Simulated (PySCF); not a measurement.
Gas-phase reaction: 3 CH3SiH + 3 C3H4 (cyclic) ⇌ 3 vinylsilane + 2 C3H3 (propargyl)

Method: PySCF energies plus ideal-gas RRHO corrections (1 bar). † marks an energy on the PBE0/def2-TZVP geometry and frequencies. MP2 and CCSD(T) freeze the core. Open shells (unrestricted): C3H3 (propargyl) (multiplicity 2); the rest are closed-shell singlets. B3LYP is the form with VWN-RPA correlation. CH3SiH: computed as isolated molecules; such fragments, hydroxides, amides, oligomers or adducts are transient or little studied in the gas. MP2 isn't extrapolated to the basis-set limit; its ΔH°(298 K) is -401.4 kJ in def2-SVP and -429.1 kJ in def2-TZVPP. CCSD(T) isn't extrapolated to the basis-set limit; its ΔH°(298 K) is -463.6 kJ in def2-SVP and -493.3 kJ in def2-TZVPP. The harmonic model lacks anharmonicity and excited electronic states, which grow with temperature; levels with a mode under 35 cm⁻¹ are left out. Internal rotation in CH3SiH, vinylsilane is treated as a harmonic vibration of one conformer, which makes the entropy rough. Warning, large T1 diagnostic: C3H3 (propargyl) (CCSD(T)/def2-TZVPP†). Warning, spin contamination: C3H3 (propargyl) (CCSD(T)/def2-TZVPP†, MP2/def2-TZVPP†).

ΔH° and ΔS° at 298 K: B3LYP/def2-TZVP† -527 kJ, -144 J/K; CCSD(T)/def2-TZVPP† -493 kJ, -144 J/K; M06-2X/def2-TZVP† -426 kJ, -144 J/K; MP2/def2-TZVPP† -429 kJ, -144 J/K.

Problem. With the heat capacities included, give log10 K (1 bar) at 600, 800, 1400, 1800, 2500 K from B3LYP/def2-TZVP†, CCSD(T)/def2-TZVPP†, M06-2X/def2-TZVP†, MP2/def2-TZVPP†.

Solution. 
```
T (K)  B3LYP/def2-TZVP†  CCSD(T)/def2-TZVPP†  M06-2X/def2-TZVP†  MP2/def2-TZVPP†
-----  ----------------  -------------------  -----------------  ---------------
600                38.7                 35.7               29.8             30.1
800                27.5                 25.3               20.8             21.1
1400               13.4                 12.1                9.6              9.7
1800                9.3                  8.3                6.4              6.5
2500                5.4                  4.7                3.3              3.4
```
